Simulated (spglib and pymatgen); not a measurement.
ZrTiTe4: one structure

```cif
data_Te4TiZr
_chemical_formula_sum 'Zr1 Ti1 Te4'
_space_group_name_H-M_alt 'P2/m'
_space_group_IT_number 10
_space_group_name_Hall '-P 2y'
_cell_length_a 6.79255
_cell_length_b 3.92488
_cell_length_c 6.86860
_cell_angle_alpha 90.000
_cell_angle_beta 90.117
_cell_angle_gamma 90.000
loop_
_space_group_symop_operation_xyz
  'x, y, z'
  '-x, -y, -z'
  '-x, y, -z'
  'x, -y, z'
loop_
_atom_site_label
_atom_site_type_symbol
_atom_site_symmetry_multiplicity
_atom_site_Wyckoff_symbol
_atom_site_fract_x
_atom_site_fract_y
_atom_site_fract_z
_atom_site_occupancy
Zr1 Zr 1 e 0.50000 0.50000 0.00000 1
Ti1 Ti 1 a 0.00000 0.00000 0.00000 1
Te1 Te 2 n 0.15557 0.50000 0.75296 1
Te2 Te 2 m 0.32374 0.00000 0.25562 1
```

### Question
Which lines does a powder of this crystal give with Cu Kα radiation (λ = 1.54184 Å)?

### Answer
Simulated powder pattern, Cu Kα, λ = 1.54184 Å (kinematic, ideal powder, no thermal factors, no anomalous dispersion; the 30 strongest lines at most, above 1 %, up to 2θ = 90°):

```json
[
 {"2θ (°)": "12.89", "d (Å)": "6.869", "I/Imax (%)": "19", "hkl": "(001)"},
 {"2θ (°)": "25.94", "d (Å)": "3.434", "I/Imax (%)": "23", "hkl": "(002)"},
 {"2θ (°)": "29.31", "d (Å)": "3.047", "I/Imax (%)": "100", "hkl": "(-1 1 1)+(-2 0 1)"},
 {"2θ (°)": "29.33", "d (Å)": "3.045", "I/Imax (%)": "22", "hkl": "(111)"},
 {"2θ (°)": "29.36", "d (Å)": "3.042", "I/Imax (%)": "45", "hkl": "(201)"},
 {"2θ (°)": "37.19", "d (Å)": "2.417", "I/Imax (%)": "11", "hkl": "(-2 0 2)"},
 {"2θ (°)": "37.20", "d (Å)": "2.417", "I/Imax (%)": "21", "hkl": "(-1 1 2)"},
 {"2θ (°)": "37.24", "d (Å)": "2.414", "I/Imax (%)": "23", "hkl": "(112)"},
 {"2θ (°)": "37.27", "d (Å)": "2.412", "I/Imax (%)": "10", "hkl": "(202)"},
 {"2θ (°)": "46.26", "d (Å)": "1.962", "I/Imax (%)": "16", "hkl": "(020)"},
 {"2θ (°)": "46.29", "d (Å)": "1.961", "I/Imax (%)": "30", "hkl": "(310)"},
 {"2θ (°)": "47.87", "d (Å)": "1.900", "I/Imax (%)": "11", "hkl": "(-2 0 3)"},
 {"2θ (°)": "47.88", "d (Å)": "1.900", "I/Imax (%)": "5.8", "hkl": "(-1 1 3)"},
 {"2θ (°)": "47.93", "d (Å)": "1.898", "I/Imax (%)": "22", "hkl": "(113)"},
 {"2θ (°)": "53.35", "d (Å)": "1.717", "I/Imax (%)": "10", "hkl": "(004)"},
 {"2θ (°)": "53.78", "d (Å)": "1.704", "I/Imax (%)": "5.7", "hkl": "(-3 1 2)"},
 {"2θ (°)": "53.80", "d (Å)": "1.704", "I/Imax (%)": "6.2", "hkl": "(022)"},
 {"2θ (°)": "53.87", "d (Å)": "1.702", "I/Imax (%)": "6.0", "hkl": "(312)"},
 {"2θ (°)": "55.73", "d (Å)": "1.649", "I/Imax (%)": "6.6", "hkl": "(-4 0 1)"},
 {"2θ (°)": "55.74", "d (Å)": "1.649", "I/Imax (%)": "14", "hkl": "(221)"},
 {"2θ (°)": "60.80", "d (Å)": "1.524", "I/Imax (%)": "7.3", "hkl": "(-2 2 2)+(-4 0 2)"},
 {"2θ (°)": "68.77", "d (Å)": "1.365", "I/Imax (%)": "7.1", "hkl": "(-2 2 3)"},
 {"2θ (°)": "73.20", "d (Å)": "1.293", "I/Imax (%)": "7.2", "hkl": "(-3 1 4)"},
 {"2θ (°)": "73.25", "d (Å)": "1.292", "I/Imax (%)": "7.7", "hkl": "(024)"},
 {"2θ (°)": "73.34", "d (Å)": "1.291", "I/Imax (%)": "7.7", "hkl": "(314)"},
 {"2θ (°)": "74.47", "d (Å)": "1.274", "I/Imax (%)": "5.9", "hkl": "(-1 1 5)"},
 {"2θ (°)": "75.24", "d (Å)": "1.263", "I/Imax (%)": "5.7", "hkl": "(-1 3 1)"},
 {"2θ (°)": "75.26", "d (Å)": "1.263", "I/Imax (%)": "5.3", "hkl": "(-4 2 1)"},
 {"2θ (°)": "75.34", "d (Å)": "1.261", "I/Imax (%)": "5.5", "hkl": "(511)"},
 {"2θ (°)": "85.77", "d (Å)": "1.133", "I/Imax (%)": "5.1", "hkl": "(330)"}
]
```

Coordinates from mp-8677 of the Materials Project (computed, not measured). (spglib and pymatgen; tolerance 0.01 Å.)
